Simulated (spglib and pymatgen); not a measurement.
A powder of Zr$_{6}$CoSn$_{2}$ is hexagonal.

Simulated powder pattern, Mo Kα, λ = 0.71073 Å (kinematic, ideal powder, no thermal factors, no anomalous dispersion; the 18 strongest lines at most, above 1 %, up to 2θ = 45°):

| 2θ (°) | I/Imax (%) |
|---|---|
| 15.54 | 100 |
| 15.64 | 68 |
| 16.63 | 77 |
| 17.75 | 50 |
| 19.56 | 45 |
| 21.37 | 8.4 |
| 23.46 | 21 |
| 24.41 | 14 |
| 27.26 | 15 |
| 28.32 | 26 |
| 28.50 | 37 |
| 29.57 | 23 |
| 29.74 | 22 |
| 33.77 | 9.2 |
| 36.27 | 11 |
| 41.24 | 12 |
| 43.49 | 8.3 |
| 44.48 | 8.5 |

**Question.** Index the lines and give the lattice centring and cell parameters.

**Answer.** Centring P, a = b = 7.980 Å, c = 3.496 Å, α = β = 90.00°, γ = 120.00°. Lines: 15.54° (1 1 -2 1), 15.64° (2 1 -3 0), 16.63° (2 0 -2 1), 17.75° (3 0 -3 0), 19.56° (2 1 -3 1), 21.37° (3 1 -4 0), 23.46° (0002), 24.41° (3 1 -4 1), 27.26° (4 1 -5 0), 28.32° (2 1 -3 2), 28.50° (3 2 -5 1), 29.57° (3 0 -3 2), 29.74° (4 1 -5 1), 33.77° (4 2 -6 1), 36.27° (4 1 -5 2), 41.24° (6 1 -7 1), 43.49° (4 4 -8 1), 44.48° (3 2 -5 3). The structure behind the pattern has space group P-62m (No. 189); the lines alone need not fix it.

Structure: Materials Project mp-1206072, relaxed with DFT. Analysis: spglib and pymatgen, 0.01 Å.
